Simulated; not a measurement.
Input and output of a self-consistent single point for SnO (P4/nmm, 4 atoms in the cell) (unnamed code).

Method: LDA (PW92), default PAW files made with PBE (plane waves; the unnamed code).

```xyz
4
Lattice="3.7913 0.0000 0.0000 0.0000 3.7913 0.0000 0.0000 0.0000 4.8289" Properties=species:S:1:pos:R:3 pbc="T T T"
Sn     1.8956     0.0000     3.6796
Sn     0.0000     1.8956     1.1493
O      1.8956     1.8956     0.0000
O      0.0000     0.0000     0.0000
```

Reference input (self-consistent single point, DFT, PBE, plane waves, default PAW files): kpoints.mp_grid.grid = 7 7 6; hamiltonian.xc = pbe; hamiltonian.pseudopotentials = {kind: paw} (the program's default PAW files); scf.occupations.method = fermi_dirac; scf.occupations.width = 0.02 eV. This run's input differs from it in these lines:

Input for the unnamed code:
```diff
@@ -14,3 +14,3 @@
 hamiltonian:
-  xc: pbe
+  xc: lda
   pseudopotentials:
```

Output (repeated stretches shortened):

```
SCF iter   1: F=—  HF=-12869.837925 eV  |F-HF|=—  |Δ(HF+E_count)|=         —  Δρ=1.47e-2  dr2=1.22e-1  ethr=1.77e-3  ⟨swp⟩=6.2  Hψ=4408  notcnv=0
all-band conjugate gradients solve this SCF's bands
preconditioner: auto → Resta (q_TF=auto, 2.489 Å⁻¹)
SCF iter   2: F=—  HF=-12869.809612 eV  |F-HF|=—  |Δ(HF+E_count)|=   2.83e-2  Δρ=5.48e-3  dr2=1.61e-2  ethr=3.04e-4  ⟨swp⟩=2.1  Hψ=1779  notcnv=0
   [... lines left out ...]
SCF iter   4: F=—  HF=-12869.805195 eV  |F-HF|=—  |Δ(HF+E_count)|=   6.74e-4  Δρ=4.33e-4  dr2=1.28e-4  ethr=5.17e-6  ⟨swp⟩=3.0  Hψ=1869  notcnv=0
SCF iter   5: F=—  HF=-12869.805168 eV  |F-HF|=—  |Δ(HF+E_count)|=   2.74e-5  Δρ=7.50e-5  dr2=5.44e-6  ethr=3.20e-7  ⟨swp⟩=2.4  Hψ=1638  notcnv=0
SCF iter   6: F=—  HF=-12869.805165 eV  |F-HF|=—  |Δ(HF+E_count)|=   2.58e-6  Δρ=1.39e-5  dr2=2.01e-7  ethr=1.36e-8  ⟨swp⟩=1.2  Hψ=982  notcnv=0
SCF iter   7: F=-12869.805165 eV  HF=-12869.805165 eV  |F-HF|=8.93e-9  |Δ(HF+E_count)|=   3.69e-8  Δρ=3.30e-6  dr2=1.11e-8  ethr=2.50e-10  ⟨swp⟩=6.5  Hψ=4328  notcnv=0
SCF 1 converged in 7 iterations: F = -12869.805165 eV  dr2 = 1.11e-8
Free energy (F): -12869.805165 eV
Internal energy: -12869.805162 eV  (E = F + TS)
E sigma→0 (E₀):  -12869.805164 eV
Entropy (-TS):   -0.000003 eV (-0.001 meV/atom)
Fermi energy:    9.865760 eV
--- Forces (eV/Å), atoms counted from 1 ---
  atom   1  Sn     0.00000000     0.00000000     0.12479616
  atom   2  Sn     0.00000000     0.00000000    -0.12479616
  atom   3  O      0.00000000     0.00000000    -0.00000000
  atom   4  O      0.00000000     0.00000000     0.00000000
--- Stress (GPa, compression-positive) ---
       -1.981781       0.000000       0.000000
        0.000000      -1.981781       0.000000
        0.000000       0.000000      -2.047047
  P = ⅓ Tr σ = -2.0035 GPa (-20.035 kbar)
  The stress holds the Pulay correction. Without it, at fixed plane waves, as pw.x and ABINIT print it: P = -2.6245 GPa
```

The run converged in 7 iterations. Against the reference run the pressure goes from 5.15 to -2.00 GPa, the largest force goes from 0.483 to 0.125 eV/Å and the gap on the mesh goes from 0.226 to 0.319 eV.

The starting cell has typed, rounded lattice constants, without a prior relaxation at this level. Its lattice was rescaled by a random factor within 2.5 % of one. The unnamed code's pressure includes its estimate of the finite-basis (Pulay) stress. Without the estimate this run gives -2.62 GPa.
